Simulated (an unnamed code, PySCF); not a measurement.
Process, species as SMILES: FC(F)(F)CCl → [CH2]C(F)(F)F + Cl atom (the C-Cl bond at the site shown breaks; other sites are not compared here)
Structures are relaxed separately at B3LYP-D3(BJ)/def2-TZVP in the unnamed code, one conformer each, not searched for the lowest. Frequencies are from the unnamed code or PySCF.

Property: bond dissociation energy (0 K, with B3LYP-D3(BJ) harmonic zero-point energies), in kcal/mol. Correlated levels leave the core frozen unless marked. Open shells are spin-unrestricted. Spin-orbit coupling is left out. No relativistic terms. CBS marks a two-point X^-3 extrapolation of the correlation energy; Hartree-Fock from the larger set. The bracket is a focal-point correction in the basis named.

| level | program | bond dissociation energy (kcal/mol) |
|---|---|---|
| PBE0/STO-3G | unnamed code | 89.6 |
| PBE0-D3(BJ)/def2-TZVP | unnamed code + dftd3 | 81.0 |
| BHLYP/def2-TZVPD | unnamed code | ___ |
| HSE06-D3(BJ)/def2-TZVPD | unnamed code + dftd3 | 80.9 |
| B2PLYP/def2-TZVPD | unnamed code | 77.8 |
| RPA@PBE/cc-pV(T+d)Z | unnamed code | ___ |
| RI-MP2/CBS(cc-pV(T+d)Z,cc-pV(Q+d)Z)+[CCSD(T)-MP2]/cc-pV(T+d)Z | unnamed code | ___ |

Question: Complete the blanks.

Answer: 
- BHLYP/def2-TZVPD, bond dissociation energy (kcal/mol): 71.6
- RPA@PBE/cc-pV(T+d)Z, bond dissociation energy (kcal/mol): 73.1
- RI-MP2/CBS(cc-pV(T+d)Z,cc-pV(Q+d)Z)+[CCSD(T)-MP2]/cc-pV(T+d)Z, bond dissociation energy (kcal/mol): 82.7
